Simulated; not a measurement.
CH5BGe, SMILES `[BH2][Ge][CH3]` (lower singlet) (charge 0, multiplicity 1). This singlet lies 0.37 eV below the relaxed triplet at the level frozen-core CCSD(T)/cc-pVTZ // B3LYP-D3(BJ)/def2-TZVP.

Computed with frozen-core CCSD(T)/cc-pVTZ // B3LYP-D3(BJ)/def2-TZVP.

Input for the program:
```yaml
crystal:
  periodic: [false, false, false]
  atoms:
    - { symbol: B, position_ang: [1.652228, 0.378219, -0.214725] }
    - { symbol: Ge, position_ang: [0.416984, -0.365264, 1.234335] }
    - { symbol: C, position_ang: [-1.32797, -0.311917, 0.213923] }
    - { symbol: H, position_ang: [2.265481, -0.344591, -0.946034] }
    - { symbol: H, position_ang: [1.928146, 1.542225, -0.263755] }
    - { symbol: H, position_ang: [-1.539405, 0.707165, -0.116302] }
    - { symbol: H, position_ang: [-2.143906, -0.669386, 0.837913] }
    - { symbol: H, position_ang: [-1.251559, -0.93645, -0.678897] }
basis:
  gaussian: { orbitals: cc-pVTZ }
correlation:
  method: ccsd_t
```

Output:

```
Functional definition: HF
1005 factors; integrals over basis functions are off by at most 1.0e-3 eV
mean field evaluation 1: about -58252.3569 eV, gradient 2.6e1 eV
mean field evaluation 2: about -58252.4251 eV, gradient 2.6e1 eV
mean field evaluation 4: about -58254.6645 eV, gradient 3.0e0 eV
mean field evaluation 8: about -58254.7232 eV, gradient 2.9e-1 eV
mean field evaluation 16: about -58254.7250 eV, gradient 2.9e-6 eV
mean field -58254.72495093 eV, -2140.8216554759 hartree, gradient 2.9e-6 eV, S^2 0.000000; 0 other end points of the search recorded, 0 dependent functions left out; unrestricted orbitals would lower it
11 core orbitals not correlated
reference -58254.72495093 eV, -2140.8216554759 hartree; 13, 13 occupied and 149, 149 virtual orbitals, 1005 factors
second order -12.33417889 eV of doubles, -0.00000000 eV of singles
cycle   1  -12.94680524 eV  change   -6.1e-1 eV  update   9.3e-2
cycle   2  -13.38613367 eV  change   -4.4e-1 eV  update   3.1e-2
cycle   3  -13.45809241 eV  change   -7.2e-2 eV  update   1.7e-2
cycle   4  -13.45056799 eV  change    7.5e-3 eV  update   6.3e-3
cycle   5  -13.45026606 eV  change    3.0e-4 eV  update   3.6e-3
cycle   6  -13.44958697 eV  change    6.8e-4 eV  update   1.6e-3
cycle   7  -13.44959151 eV  change   -4.5e-6 eV  update   7.5e-4
cycle   8  -13.44991437 eV  change   -3.2e-4 eV  update   3.5e-4
cycle   9  -13.44988937 eV  change    2.5e-5 eV  update   1.5e-4
cycle  10  -13.44982098 eV  change    6.8e-5 eV  update   6.9e-5
cycle  11  -13.44985099 eV  change   -3.0e-5 eV  update   3.0e-5
cycle  12  -13.44985116 eV  change   -1.7e-7 eV  update   1.2e-5
perturbative correction -0.56455963 eV, -0.0207471839 hartree
Total energy: -58268.73936172 eV, -2141.3366755733 hartree
```
